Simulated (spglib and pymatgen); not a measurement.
Ce2ZnBi4 in P-4m2

Space group P-4m2 (No. 115); a = 4.581 Å, b = 4.581 Å, c = 10.041 Å, α = 90.00°, β = 90.00°, γ = 90.00°

| atom | site | symmetry | x | y | z |
|---|---|---|---|---|---|
| Ce | 2g | 2mm. | 0.5000 | 0.0000 | 0.2416 |
| Zn | 1b | -4m2 | 0.5000 | 0.5000 | 0.0000 |
| Bi | 2g | 2mm. | 0.0000 | 0.5000 | 0.1561 |
| Bi | 1c | -4m2 | 0.5000 | 0.5000 | 0.5000 |
| Bi | 1d | -4m2 | 0.0000 | 0.0000 | 0.5000 |

### Question
Do the factor-group analysis of the Γ-point phonons.

### Answer
Point group -42m, 7 atoms in the primitive cell, 21 modes. Γ = 2A1 + 5B2 + 7E. Acoustic: B2 + E. IR active: 4B2 + 6E. Raman active: 2A1 + 4B2 + 6E. Silent: none. (Labels as in phonopy's character tables, standard setting.)

The structure is the DFT-relaxed one (GGA, GGA+U or r2SCAN) of Materials Project entry mp-1226818. Worked out with spglib and pymatgen to 0.01 Å.
